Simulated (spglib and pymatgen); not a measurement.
## CaZn$_{2}$ structure problem

Here is the system:

```yaml
crystal:
  lattice:
    - [-2.27462, 3.67151, 3.71536]
    - [2.27462, -3.67151, 3.71536]
    - [2.27462, 3.67151, -3.71536]
  atoms:
    - { symbol: Ca, position: [0.19732, 0.44732, 0.75000] }
    - { symbol: Ca, position: [0.80268, 0.55268, 0.25000] }
    - { symbol: Zn, position: [0.77233, 0.83651, 0.93582] }
    - { symbol: Zn, position: [0.22767, 0.16349, 0.06418] }
    - { symbol: Zn, position: [0.40069, 0.83651, 0.56418] }
    - { symbol: Zn, position: [0.59931, 0.16349, 0.43582] }
```

Q: Reduce this cell to its standard setting and name the space group.

A: Orthorhombic, point group mmm, Pearson symbol oI12; the primitive cell holds 6 atoms. Sites, in one of the equivalent choices of origin:

Space group Imma (No. 74); a = 4.5492 Å, b = 7.3430 Å, c = 7.4307 Å, α = 90.00°, β = 90.00°, γ = 90.00°

| atom | site | symmetry | x | y | z |
|---|---|---|---|---|---|
| Ca | 4e | mm2 | 0.0000 | 0.2500 | 0.5527 |
| Zn | 8h | m.. | 0.0000 | 0.0642 | 0.1635 |

Structure: Materials Project mp-1725, relaxed with DFT. Worked out with spglib and pymatgen to 0.01 Å.
